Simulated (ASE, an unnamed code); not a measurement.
# Relaxing Ti2P3H7NO13 (P2_13) (104 atoms)

Aim: bring Ti2P3H7NO13 (P2_13) (104 atoms) to a nearby minimum of the energy and see what moves.

Program: the unnamed code. Level of theory: Kohn-Sham DFT, PBE+D4, PAW (set soft_2), plane waves. Results are calculated unless marked as measured.

## Step 1: Starting point

The cell holds 104 atoms: 8 Ti, 28 H, 12 P, 4 N and 52 O. Cell: a = 9.938 Å, b = 9.938 Å, c = 9.938 Å, α = 90.0°, β = 90.0°, γ = 90.0°. It derives from Ti2P3H7NO13 (P2_13), repeated 1×1×1. Ti2P3H7NO13, space group P2_13, structure from the Crystallography Open Database, 1 x 1 x 1 conventional cells; positions as listed; bonds to H set to neutron lengths (C-H 1.089, N-H 1.015, O-H 0.983, B-H 1.19 Å) where the listed ones are shorter.

What the set-up can't give: The main run has no spin polarisation, so moments on Ti can't form in it, and no Hubbard term.

## Step 2: Single point at the start

The forces at the start show how far the geometry lies from a minimum of this functional.

Contents of input.yaml:

```yaml
crystal:
  lattice:
    - [9.9384, 0.0, 0.0]
    - [0.0, 9.9384, 0.0]
    - [0.0, 0.0, 9.9384]
  atoms:
    - { symbol: Ti, position: [0.0849, 0.0849, 0.0849] }
    - { symbol: Ti, position: [0.4151, 0.9151, 0.5849] }
    - { symbol: Ti, position: [0.9151, 0.5849, 0.4151] }
    - { symbol: Ti, position: [0.5849, 0.4151, 0.9151] }
    - { symbol: Ti, position: [0.35671, 0.35671, 0.35671] }
    - { symbol: Ti, position: [0.14329, 0.64329, 0.85671] }
    - { symbol: Ti, position: [0.64329, 0.85671, 0.14329] }
    - { symbol: Ti, position: [0.85671, 0.14329, 0.64329] }
    - { symbol: H, position: [0.9685, 0.42706, 0.16648] }
    - { symbol: H, position: [0.5315, 0.57294, 0.66648] }
    - { symbol: H, position: [0.0315, 0.92706, 0.33352] }
    - { symbol: H, position: [0.4685, 0.07294, 0.83352] }
    - { symbol: H, position: [0.16648, 0.9685, 0.42706] }
    - { symbol: H, position: [0.66648, 0.5315, 0.57294] }
    - { symbol: H, position: [0.33352, 0.0315, 0.92706] }
    - { symbol: H, position: [0.83352, 0.4685, 0.07294] }
    - { symbol: H, position: [0.42706, 0.16648, 0.9685] }
    - { symbol: H, position: [0.57294, 0.66648, 0.5315] }
    - { symbol: H, position: [0.92706, 0.33352, 0.0315] }
    - { symbol: H, position: [0.07294, 0.83352, 0.4685] }
    - { symbol: H, position: [0.98566, 0.48566, 0.01434] }
    - { symbol: H, position: [0.51434, 0.51434, 0.51434] }
    - { symbol: H, position: [0.01434, 0.98566, 0.48566] }
    - { symbol: H, position: [0.48566, 0.01434, 0.98566] }
    - { symbol: H, position: [0.21967, 0.22664, 0.63514] }
    - { symbol: H, position: [0.28033, 0.77336, 0.13514] }
    - { symbol: H, position: [0.78033, 0.72664, 0.86486] }
    - { symbol: H, position: [0.71967, 0.27336, 0.36486] }
    - { symbol: H, position: [0.63514, 0.21967, 0.22664] }
    - { symbol: H, position: [0.13514, 0.28033, 0.77336] }
    - { symbol: H, position: [0.86486, 0.78033, 0.72664] }
    - { symbol: H, position: [0.36486, 0.71967, 0.27336] }
    - { symbol: H, position: [0.22664, 0.63514, 0.21967] }
    - { symbol: H, position: [0.77336, 0.13514, 0.28033] }
    - { symbol: H, position: [0.72664, 0.86486, 0.78033] }
    - { symbol: H, position: [0.27336, 0.36486, 0.71967] }
    - { symbol: P, position: [0.04433, 0.2661, 0.37696] }
    - { symbol: P, position: [0.45567, 0.7339, 0.87696] }
    - { symbol: P, position: [0.95567, 0.7661, 0.12304] }
    - { symbol: P, position: [0.54433, 0.2339, 0.62304] }
    - { symbol: P, position: [0.37696, 0.04433, 0.2661] }
    - { symbol: P, position: [0.87696, 0.45567, 0.7339] }
    - { symbol: P, position: [0.12304, 0.95567, 0.7661] }
    - { symbol: P, position: [0.62304, 0.54433, 0.2339] }
    - { symbol: P, position: [0.2661, 0.37696, 0.04433] }
    - { symbol: P, position: [0.7339, 0.87696, 0.45567] }
    - { symbol: P, position: [0.7661, 0.12304, 0.95567] }
    - { symbol: P, position: [0.2339, 0.62304, 0.54433] }
    - { symbol: "N", position: [0.9267, 0.4267, 0.0733] }
    - { symbol: "N", position: [0.5733, 0.5733, 0.5733] }
    - { symbol: "N", position: [0.0733, 0.9267, 0.4267] }
    - { symbol: "N", position: [0.4267, 0.0733, 0.9267] }
    - { symbol: O, position: [0.0192, 0.1803, 0.2525] }
    - { symbol: O, position: [0.4808, 0.8197, 0.7525] }
    - { symbol: O, position: [0.9808, 0.6803, 0.2475] }
    - { symbol: O, position: [0.5192, 0.3197, 0.7475] }
    - { symbol: O, position: [0.2525, 0.0192, 0.1803] }
    - { symbol: O, position: [0.7525, 0.4808, 0.8197] }
    - { symbol: O, position: [0.2475, 0.9808, 0.6803] }
    - { symbol: O, position: [0.7475, 0.5192, 0.3197] }
    - { symbol: O, position: [0.1803, 0.2525, 0.0192] }
    - { symbol: O, position: [0.8197, 0.7525, 0.4808] }
    - { symbol: O, position: [0.6803, 0.2475, 0.9808] }
    - { symbol: O, position: [0.3197, 0.7475, 0.5192] }
    - { symbol: O, position: [0.1946, 0.262, 0.4174] }
    - { symbol: O, position: [0.3054, 0.738, 0.9174] }
    - { symbol: O, position: [0.8054, 0.762, 0.0826] }
    - { symbol: O, position: [0.6946, 0.238, 0.5826] }
    - { symbol: O, position: [0.4174, 0.1946, 0.262] }
    - { symbol: O, position: [0.9174, 0.3054, 0.738] }
    - { symbol: O, position: [0.0826, 0.8054, 0.762] }
    - { symbol: O, position: [0.5826, 0.6946, 0.238] }
    - { symbol: O, position: [0.262, 0.4174, 0.1946] }
    - { symbol: O, position: [0.738, 0.9174, 0.3054] }
    - { symbol: O, position: [0.762, 0.0826, 0.8054] }
    - { symbol: O, position: [0.238, 0.5826, 0.6946] }
    - { symbol: O, position: [0.9979, 0.4103, 0.352] }
    - { symbol: O, position: [0.5021, 0.5897, 0.852] }
    [... 20 atom lines left out ...]
    - { symbol: O, position: [0.7042, 0.006, 0.0365] }
    - { symbol: O, position: [0.2958, 0.506, 0.4635] }
    - { symbol: O, position: [0.2143, 0.2857, 0.7143] }
    - { symbol: O, position: [0.2857, 0.7143, 0.2143] }
    - { symbol: O, position: [0.7857, 0.7857, 0.7857] }
    - { symbol: O, position: [0.7143, 0.2143, 0.2857] }
kpoints:
  mp_grid: { grid: [2, 2, 2] }
hamiltonian:
  xc: pbe
  dispersion: d4
scf:
  occupations: { method: gaussian, width: 0.025 }
output:
  forces: true
```

Started as:

```
> dft run input.yaml --threads 4 --pin off --max-ram 8192MiB --backend cpu --events-out ev --progress --plain --runs-dir out
```

Numbers of over 12 decimals in the logs are rounded to 6 here.

Log:

```text
Engine: dft, aarch64-unknown-linux-gnu
Pseudopotentials: kind: paw
Pseudopotential: Ti, paw, valence charge 12, recommended cutoff 420 eV (normal), Ti.paw
Pseudopotential: H, paw, valence charge 1, recommended cutoff 420 eV (normal), H.paw
Pseudopotential: P, paw, valence charge 5, recommended cutoff 420 eV (normal), P.paw
Pseudopotential: N, paw, valence charge 5, recommended cutoff 420 eV (normal), N.paw
Pseudopotential: O, paw, valence charge 6, recommended cutoff 420 eV (normal), O.paw
[... 5 lines on functional and potentials left out ...]
Crystal: 104 atoms, lattice volume = 981.634 Å³
Basis set: ecut = 420 eV, 19213 PW (Γ), exchange–correlation on 144×144×144 points (8 copies of the dense FFT grid, shifted against one another)
Bands: 362, of which v1, the nominal top of the filled ones, is band 258 counted from 1 (257 counted from 0)
Symmetry: 12 space group operations
Space group: P213 (ITA 198), of the structure as read, at distance tolerance 9.9e-5 Å
k-points: 4 of 8
[... 11 lines on functional and potentials left out ...]
Initial density: superposition of atomic densities (neutral atoms: chi_scale 0, normalization atom), corrected by the library's trained network
Initial wavefunctions: pseudopotential atomic-orbital guess
Functional: x = pbe(κ = 0.804, μ = 0.219515), c = pbe(β = 0.066725)
SCF iter   1: F=—  HF=-60626.059993 eV  |F-HF|=—  |Δ(HF+E_count)|=         —  Δρ=2.27e-2  dr2=9.71e0  ethr=1.77e-3  ⟨swp⟩=6.2  Hψ=6726  notcnv=0  defer=227
preconditioner: auto → LDOS  [metal: Δε(μ)=0.000 eV  Ē_g=14.967 eV  σ=0.025 eV  W_gap=0.00  n_scr=250 (ndim 8)  ℏωp=25.2 eV  f_vac=0.070  D(μ)=99.27/eV (n_scr^D=1308)  β→1.0]
SCF iter   2: F=—  HF=-60625.628394 eV  |F-HF|=—  |Δ(HF+E_count)|=   4.32e-1  Δρ=2.23e-2  dr2=7.39e0  ethr=1.77e-3  ⟨swp⟩=2.0  Hψ=1735  notcnv=0  defer=349
SCF iter   3: F=—  HF=-60625.593202 eV  |F-HF|=—  |Δ(HF+E_count)|=   3.52e-2  Δρ=2.06e-2  dr2=7.04e0  ethr=1.43e-3  ⟨swp⟩=2.2  Hψ=1224  notcnv=0  defer=349
SCF iter   4: F=—  HF=-60625.183493 eV  |F-HF|=—  |Δ(HF+E_count)|=   4.10e-1  Δρ=1.25e-2  dr2=2.80e0  ethr=1.36e-3  ⟨swp⟩=3.0  Hψ=1244  notcnv=0  defer=169
automatic band count: iteration 4 solves 317 bands in place of 362: the levels show a gap, and the empty bands left out lie too high to hold charge; the band table lists the bands solved (type scf.n_extra_bands for more)
SCF iter   5: F=—  HF=-60625.041326 eV  |F-HF|=—  |Δ(HF+E_count)|=   1.42e-1  Δρ=8.26e-3  dr2=1.27e0  ethr=5.42e-4  ⟨swp⟩=5.0  Hψ=3678  notcnv=0  defer=233
automatic band count: iteration 5 solves 362 bands in place of 317: the levels no longer show a gap clear of their residuals, so the SCF keeps every band
SCF iter   6: F=—  HF=-60624.976083 eV  |F-HF|=—  |Δ(HF+E_count)|=   6.52e-2  Δρ=4.36e-3  dr2=3.56e-1  ethr=2.46e-4  ⟨swp⟩=1.2  Hψ=1670  notcnv=0  defer=328
SCF iter   7: F=—  HF=-60624.964089 eV  |F-HF|=—  |Δ(HF+E_count)|=   1.20e-2  Δρ=3.94e-3  dr2=2.15e-1  ethr=6.90e-5  ⟨swp⟩=2.2  Hψ=1810  notcnv=0  defer=328
SCF iter   8: F=—  HF=-60624.939326 eV  |F-HF|=—  |Δ(HF+E_count)|=   2.48e-2  Δρ=1.56e-3  dr2=5.12e-2  ethr=4.17e-5  ⟨swp⟩=2.8  Hψ=1870  notcnv=0  defer=328
SCF iter   9: F=—  HF=-60624.936626 eV  |F-HF|=—  |Δ(HF+E_count)|=   2.70e-3  Δρ=2.41e-4  dr2=5.16e-4  ethr=9.93e-6  ⟨swp⟩=2.0  Hψ=1216  notcnv=0  defer=328
SCF iter  10: F=—  HF=-60624.936944 eV  |F-HF|=—  |Δ(HF+E_count)|=   3.17e-4  Δρ=1.58e-4  dr2=4.01e-4  ethr=1.00e-7  ⟨swp⟩=3.0  Hψ=2648  notcnv=0  defer=328
SCF iter  11: F=—  HF=-60624.936941 eV  |F-HF|=—  |Δ(HF+E_count)|=   2.89e-6  Δρ=3.41e-5  dr2=8.09e-6  ethr=7.77e-8  ⟨swp⟩=2.0  Hψ=1318  notcnv=0  defer=328
SCF iter  12: F=—  HF=-60624.938059 eV  |F-HF|=—  |Δ(HF+E_count)|=   1.12e-3  Δρ=1.46e-5  dr2=1.48e-6  ethr=1.57e-9  ⟨swp⟩=3.0  Hψ=2392  notcnv=0  defer=328
SCF iter  13: F=—  HF=-60624.938059 eV  |F-HF|=—  |Δ(HF+E_count)|=   8.34e-8  Δρ=4.37e-6  dr2=1.97e-7  ethr=2.87e-10  ⟨swp⟩=2.2  Hψ=2051  notcnv=0  defer=328
SCF iter  14: F=-60624.938059 eV  HF=-60624.938059 eV  |F-HF|=3.39e-9  |Δ(HF+E_count)|=   5.68e-8  Δρ=1.38e-6  dr2=2.16e-8  ethr=1.94e-11  ⟨swp⟩=4.8  Hψ=4027  notcnv=0
SCF 1 converged in 14 iterations: F = -60624.938059 eV  dr2 = 2.16e-8
  greatest PAW one-centre occupation: 0.999 electrons in one spin orbital (limit 2), on the Ti atom at site 6 (counted from 0), in its partial waves of l = 0
SCF converged after 14 iterations
Free energy (F): -60624.938059 eV
Harris-Foulkes:  -60624.938059 eV  (|F-HF|=3.39e-9)
Internal energy: -60624.908101 eV  (E = F + TS)
E sigma→0 (E₀):  -60624.923080 eV
Entropy (-TS):   -0.029958 eV (-0.288 meV/atom)
Fermi energy:    7.710845 eV
--- Per-component energies (eV) ---
  E_band       = -3590.325134
  E_kinetic    = 13267.536171
  E_local      = -35806.110455  (includes V_loc(G=0)·N_el)
  E_nonlocal   = 3137.397324
  E_hartree    = 13253.990960
  E_xc         = -5877.753134
  E_vxc        = -7271.791781  (∫ρ·V_xc dr)
  E_paw        = -23977.110455  (= ΣΔE_a)
  E_vpaw       = -3425.429012  (= ΣTr[D̂ρ^β])
  E_aug_tail   = 0.099141  (compensation charges beyond the density's cutoff)
  E_ewald      = -24609.342620
  E_disp       = -13.615032  (pairwise vdW)
  E_smearing   = -0.029958  (= −TS)
  E_closure    = 0.000000  (closes the sum)
  Σ components = -60624.938059   (vs F -60624.938059, Δ=0.00e0)
--- Forces (eV/Å), atoms counted from 1 ---
  atom   1  Ti     0.00176970     0.00176970     0.00176970
  atom   2  Ti    -0.00176970    -0.00176970     0.00176970
  atom   3  Ti    -0.00176970     0.00176970    -0.00176970
  atom   4  Ti     0.00176970    -0.00176970    -0.00176970
  atom   5  Ti    -0.11287259    -0.11287259    -0.11287259
  atom   6  Ti     0.11287259     0.11287259    -0.11287259
  atom   7  Ti     0.11287259    -0.11287259     0.11287259
  atom   8  Ti    -0.11287259     0.11287259     0.11287259
  atom   9  H      0.01637557    -0.21364589     0.86364988
  atom  10  H     -0.01637557     0.21364589     0.86364988
  atom  11  H     -0.01637557    -0.21364589    -0.86364988
  atom  12  H      0.01637557     0.21364589    -0.86364988
  atom  13  H      0.86364988     0.01637557    -0.21364589
  atom  14  H      0.86364988    -0.01637557     0.21364589
[...]
atom 103  O     -0.32225879    -0.32225879    -0.32225879
  atom 104  O      0.32225879     0.32225879    -0.32225879
  max |Σ_I F_I| component: 6.66e-16 eV/Å
```

Run time: 47 s. Hardware: 4 threads of Arm Neoverse V2, shared host; peak memory 6 GiB.

Read from the output:

* free energy: -60624.9381 eV
* free energy per atom: -582.9321 eV/atom
* SCF cycles: 14
* r.m.s. force component: 0.4421 eV/Å
* longest force: 1.14 eV/Å
* Fermi energy: 7.711 eV

The r.m.s. force component of 0.44 eV/Å sets the starting point.

Neighbours are counted within 1.21 Å (O-H), 1.93 Å (O-P), 2.64 Å (O-Ti), 1.27 Å (H-N).

Length of the force by element and coordination:

| element | coordination | atoms | mean length of the force (eV/Å) | spread | least | most |
| --- | --- | --- | --- | --- | --- | --- |
| H | all | 28 | 0.634 | 0.229 | 0.398 | 0.890 |
| N | all | 4 | 1.03 | 0 | 1.03 | 1.03 |
| O | all | 52 | 0.765 | 0.291 | 0.433 | 1.14 |
| O | 2 | 48 | 0.783 | 0.296 | 0.433 | 1.14 |
| O | 3 | 4 | 0.558 | 0 | 0.558 | 0.558 |
| P | all | 12 | 0.866 | 0 | 0.866 | 0.866 |
| Ti | all | 8 | 0.0993 | 0.0962 | 0.0031 | 0.196 |

## Step 3: Relaxation

With the cell held, the atoms are moved downhill towards a nearby minimum.

Changes to input.yaml since step 2:

```diff
@@ -16 +16,4 @@
   forces: true
+relax:
+  f_tol: 0.05
+  max_steps: 42
```

Log:

```text
[...]
Crystal: 104 atoms, lattice volume = 981.634 Å³
Basis set: ecut = 420 eV, 19213 PW (Γ), exchange–correlation on 144×144×144 points (8 copies of the dense FFT grid, shifted against one another)
Bands: 362, of which v1, the nominal top of the filled ones, is band 258 counted from 1 (257 counted from 0)
Symmetry: 12 space group operations
[...]
k-points: 4 of 8
[...]
SCF iter   1: F=—  HF=-60626.059994 eV  |F-HF|=—  |Δ(HF+E_count)|=         —  Δρ=2.27e-2  dr2=9.71e0  ethr=1.77e-3  ⟨swp⟩=6.2  Hψ=6726  notcnv=0  defer=227
[...]
SCF iter  11: F=-60624.938044 eV  HF=-60624.938057 eV  |F-HF|=1.35e-5  |Δ(HF+E_count)|=   6.57e-6  Δρ=3.65e-5  dr2=1.94e-5  ethr=1.21e-8  ⟨swp⟩=3.0  Hψ=4025  notcnv=0
SCF 1 converged in 11 iterations: F = -60624.938044 eV  dr2 = 1.94e-5
[...]
relax step   1: F+E_penalty+E_count = -60624.93804355 eV  Δ(F+E_penalty+E_count) = +0.000e0 eV  max|allowed force component| = 9.594e-1 eV/Å  Δτ_max = 0.0000 Å  (11 SCF iters, dr2 threshold 6.25e-5 eV, accepted)
[...]
relax step   2: F+E_penalty+E_count = -60626.57164301 eV  Δ(F+E_penalty+E_count) = -1.634e0 eV  max|allowed force component| = 5.885e-1 eV/Å  Δτ_max = 0.1945 Å  (11 SCF iters, dr2 threshold 5.75e-5 eV, accepted)
[...]
relax step   3: F+E_penalty+E_count = -60627.74201244 eV  Δ(F+E_penalty+E_count) = -1.170e0 eV  max|allowed force component| = 4.747e-1 eV/Å  Δτ_max = 0.1950 Å  (11 SCF iters, dr2 threshold 2.16e-5 eV, accepted)
relax step   4: F+E_penalty+E_count = -60628.72979394 eV  Δ(F+E_penalty+E_count) = -9.878e-1 eV  max|allowed force component| = 3.205e-1 eV/Å  Δτ_max = 0.1942 Å  (8 SCF iters, dr2 threshold 8.48e-5 eV, accepted)
relax step   5: F+E_penalty+E_count = -60629.16160547 eV  Δ(F+E_penalty+E_count) = -4.318e-1 eV  max|allowed force component| = 2.053e-1 eV/Å  Δτ_max = 0.1948 Å  (9 SCF iters, dr2 threshold 4.68e-5 eV, accepted)
relax step   6: F+E_penalty+E_count = -60629.20188557 eV  Δ(F+E_penalty+E_count) = -4.028e-2 eV  max|allowed force component| = 1.514e-1 eV/Å  Δτ_max = 0.0504 Å  (8 SCF iters, dr2 threshold 1.73e-5 eV, accepted)
relax step   7: F+E_penalty+E_count = -60629.23388783 eV  Δ(F+E_penalty+E_count) = -3.200e-2 eV  max|allowed force component| = 1.090e-1 eV/Å  Δτ_max = 0.0862 Å  (11 SCF iters, dr2 threshold 9.41e-6 eV, accepted)
relax step   8: F+E_penalty+E_count = -60629.24671491 eV  Δ(F+E_penalty+E_count) = -1.283e-2 eV  max|allowed force component| = 7.911e-2 eV/Å  Δτ_max = 0.0325 Å  (8 SCF iters, dr2 threshold 6.16e-6 eV, accepted)
relax step   9: F+E_penalty+E_count = -60629.24913691 eV  Δ(F+E_penalty+E_count) = -2.422e-3 eV  max|allowed force component| = 1.980e-2 eV/Å  Δτ_max = 0.0067 Å  (7 SCF iters, dr2 threshold 3.24e-6 eV, accepted)
[...]
relax step  10: F+E_penalty+E_count = -60629.24913865 eV  Δ(F+E_penalty+E_count) = -1.741e-6 eV  max|allowed force component| = 1.967e-2 eV/Å  Δτ_max = 0.0000 Å  (5 SCF iters, accepted)
SCF converged after 5 iterations
Free energy (F): -60629.249139 eV
[...]
Internal energy: -60629.219429 eV  (E = F + TS)
E sigma→0 (E₀):  -60629.234284 eV
Entropy (-TS):   -0.029710 eV (-0.286 meV/atom)
Fermi energy:    7.465075 eV
[...]
--- Forces (eV/Å), atoms counted from 1 ---
  atom   1  Ti    -0.00237401    -0.00237401    -0.00237401
  atom   2  Ti     0.00237401     0.00237401    -0.00237401
  atom   3  Ti     0.00237401    -0.00237401     0.00237401
  atom   4  Ti    -0.00237401     0.00237401     0.00237401
  atom   5  Ti    -0.01942190    -0.01942190    -0.01942190
  atom   6  Ti     0.01942190     0.01942190    -0.01942190
  atom   7  Ti     0.01942190    -0.01942190     0.01942190
  atom   8  Ti    -0.01942190     0.01942190     0.01942190
  atom   9  H     -0.00573380    -0.00571525     0.00349993
  atom  10  H      0.00573380     0.00571525     0.00349993
  atom  11  H      0.00573380    -0.00571525    -0.00349993
  atom  12  H     -0.00573380     0.00571525    -0.00349993
  atom  13  H      0.00349993    -0.00573380    -0.00571525
  atom  14  H      0.00349993     0.00573380     0.00571525
[...]
atom 103  O     -0.01009660    -0.01009660    -0.01009660
  atom 104  O      0.01009660     0.01009660    -0.01009660
  max |Σ_I F_I| component: 1.21e-17 eV/Å
--- Relaxed structure (10 steps of the walk, 10 accepted, 0 SCFs on fresh bases) ---
  F+E_penalty+E_count = -60629.24913865 eV   max|allowed force component| = 1.967e-2 eV/Å
  atoms:
    - { symbol: Ti, position: [0.087374, 0.087374, 0.087374] }
    - { symbol: Ti, position: [0.412626, 0.912626, 0.587374] }
    - { symbol: Ti, position: [0.912626, 0.587374, 0.412626] }
    - { symbol: Ti, position: [0.587374, 0.412626, 0.912626] }
[...]
- { symbol: O, position: [0.685053, 0.185053, 0.314947] }
```

The job ended after 5.7 min (4 threads; peak memory 6.1 GiB).

Relaxation path:

| step | energy less that of the first step (eV) | largest force component (eV/Å) |
| --- | --- | --- |
| 1 | 0.0000 | 0.9594 |
| 2 | -1.6336 | 0.5885 |
| 3 | -2.8040 | 0.4747 |
| 4 | -3.7917 | 0.3205 |
| 5 | -4.2236 | 0.2053 |
| 6 | -4.2638 | 0.1514 |
| 7 | -4.2958 | 0.1090 |
| 8 | -4.3087 | 0.0791 |
| 9 | -4.3111 | 0.0198 |
| 10 | -4.3111 | 0.0197 |

The run keeps the 12 symmetry operations that it works with, so distortions that break them were not tested.

The atoms that moved most (Å):

| atom | dx | dy | dz | length |
| --- | --- | --- | --- | --- |
| H26 | 0.280 | -0.600 | -0.493 | 0.825 |
| H27 | 0.280 | 0.600 | 0.493 | 0.825 |
| H31 | 0.493 | 0.280 | 0.600 | 0.825 |
| H30 | -0.493 | 0.280 | -0.600 | 0.825 |
| H35 | 0.600 | 0.493 | 0.280 | 0.825 |
| H34 | -0.600 | -0.493 | 0.280 | 0.825 |
| H28 | -0.280 | -0.600 | 0.493 | 0.825 |
| H25 | -0.280 | 0.600 | -0.493 | 0.825 |

The relaxation changed the energy by -41.5 meV/atom, and atoms moved by 0.31 Å r.m.s., 0.82 Å at most.

## Step 4: Distances and neighbours after relaxation

Density 2.83 g/cm³, 9.439 Å³ an atom.

g(r), total and by pair (bins of 0.2 Å):

| r (Å) | total | O-O | O-H | O-P | O-Ti | O-N | H-H |
| --- | --- | --- | --- | --- | --- | --- | --- |
| 1.00 | 1.93 | 0.00 | 3.06 | 0.00 | 0.00 | 0.00 | 0.00 |
| 1.20 | 0.00 | 0.00 | 0.00 | 0.00 | 0.00 | 0.00 | 0.00 |
| 1.40 | 0.00 | 0.00 | 0.00 | 0.00 | 0.00 | 0.00 | 0.00 |
| 1.60 | 2.74 | 0.00 | 1.30 | 12.70 | 0.00 | 0.00 | 12.80 |
| 1.80 | 0.26 | 0.00 | 0.96 | 0.00 | 0.00 | 0.00 | 0.00 |
| 2.00 | 0.89 | 0.00 | 0.00 | 0.00 | 11.55 | 0.00 | 0.00 |
| 2.20 | 0.17 | 0.00 | 0.62 | 0.00 | 0.00 | 0.00 | 0.00 |
| 2.40 | 0.14 | 0.56 | 0.00 | 0.00 | 0.00 | 0.00 | 0.00 |
| 2.60 | 1.55 | 3.71 | 1.40 | 0.00 | 0.00 | 0.00 | 0.00 |
| 2.80 | 1.25 | 2.64 | 1.25 | 0.00 | 0.00 | 2.83 | 0.00 |
| 3.00 | 0.85 | 0.76 | 1.04 | 0.00 | 0.00 | 4.76 | 0.00 |
| 3.20 | 1.07 | 1.00 | 2.15 | 0.70 | 0.00 | 2.17 | 0.00 |
| 3.40 | 1.05 | 0.60 | 1.15 | 0.64 | 0.00 | 0.00 | 0.00 |
| 3.60 | 0.86 | 0.00 | 0.24 | 2.25 | 0.88 | 1.81 | 1.82 |
| 3.80 | 1.23 | 0.23 | 2.03 | 1.57 | 2.31 | 0.00 | 0.00 |
| 4.00 | 1.15 | 1.97 | 1.02 | 1.88 | 0.73 | 0.00 | 0.76 |
| 4.20 | 1.16 | 0.40 | 1.29 | 1.75 | 2.54 | 0.44 | 0.69 |
| 4.40 | 1.21 | 1.26 | 0.83 | 0.80 | 2.92 | 0.00 | 0.61 |
| 4.60 | 0.80 | 0.65 | 0.76 | 0.36 | 0.69 | 2.08 | 1.72 |
| 4.80 | 0.68 | 1.34 | 0.56 | 0.66 | 0.00 | 0.99 | 0.51 |
| 5.00 | 0.94 | 1.10 | 1.16 | 0.59 | 0.00 | 1.78 | 1.44 |
| 5.20 | 1.23 | 2.06 | 0.99 | 0.83 | 0.43 | 2.52 | 1.32 |
| 5.40 | 0.80 | 0.48 | 0.88 | 1.56 | 0.00 | 0.80 | 1.64 |
| 5.60 | 0.99 | 0.77 | 1.12 | 1.20 | 1.08 | 0.00 | 1.14 |
| 5.80 | 1.14 | 0.94 | 1.35 | 0.45 | 1.35 | 1.34 | 1.78 |
| 6.00 | 0.77 | 0.78 | 0.80 | 0.84 | 1.56 | 0.00 | 0.33 |
| 6.20 | 1.02 | 0.91 | 0.84 | 1.36 | 1.46 | 0.57 | 0.92 |
| 6.40 | 1.06 | 1.20 | 0.78 | 1.46 | 1.10 | 0.56 | 1.17 |

(Continued in part 2 of 2.)

[Logs are printed without paths, hosts, clocks, repeated set-up lines and the standing remarks that a program may print on its own settings, such as how far it seeks lower states.]

[Hosts, paths, dates, database ids (printed as entryN), source tags and the programs' standing remarks are cut or masked in the printed files.]
